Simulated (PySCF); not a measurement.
Gas-phase reaction: CHF₂ → CF₂ + H

Method: PySCF energies plus ideal-gas RRHO corrections (1 bar). † marks an energy on the PBE0/def2-TZVP geometry and frequencies. MP2 and CCSD(T) freeze the core. Open shells (unrestricted): CHF₂ (multiplicity 2), H (multiplicity 2); the rest are closed-shell singlets. CHF₂: computed as isolated molecules; such fragments, hydroxides, amides, oligomers or adducts are transient or little studied in the gas. MP2 isn't extrapolated to the basis-set limit; its ΔH°(298 K) is 260.6 kJ in def2-SVP and 264.7 kJ in def2-TZVPP. CCSD(T) isn't extrapolated to the basis-set limit; its ΔH°(298 K) is 258.5 kJ in def2-SVP and 262.8 kJ in def2-TZVPP. The harmonic model lacks anharmonicity and excited electronic states, which grow with temperature; levels with a mode under 35 cm⁻¹ are left out.

| level | ΔE electronic, kJ | ΔH°(298 K), kJ | ΔS°(298 K), J/K | ΔG°(800 K), kJ |
|---|---|---|---|---|
| CCSD(T)/def2-SVP† | 285 | 258 | 99 | 175 |
| HF/def2-TZVP† | 278 | 252 | 99 | 168 |
| MP2/def2-SVP† | 287 | 261 | 99 | 177 |
| PBE/def2-TZVP† | 298 | 272 | 99 | 188 |
| PBE0/def2-QZVP† | 312 | 286 | 99 | 202 |
| PBE0/def2-SVP† | 315 | 289 | 99 | 205 |
| r2SCAN/def2-TZVP† | 317 | 291 | 99 | 208 |
| LDA/def2-TZVP† | 330 | 303 | 99 | 220 |
| ωB97M-V/def2-TZVP† | 284 | 258 | 99 | 174 |
| ωB97X-V/def2-TZVP† | 296 | 270 | 99 | 186 |
ΔH° is lowest at HF/def2-TZVP† and highest at LDA/def2-TZVP†. No reference value is set beside these.
